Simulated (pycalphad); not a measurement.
CALPHAD calculation (pycalphad, COST 507 light-alloy database (1999)), 1 atm. These are 1990s assessments: newer ones move some temperatures and phases. Kinetics are ignored, which matters at the lower temperatures.

# Mn-28.9Al (at.%): equilibrium cooling sequence

```
T (K)   phases above  phases below
------  ------------  ------------
1567.1        liquid  bcc + liquid
1557.4  bcc + liquid           bcc
1272.8           bcc    bcc + β-Mn
1267.7    bcc + β-Mn          β-Mn
```

Changes were sought between steps of 40 K, so a narrower field can be missed.
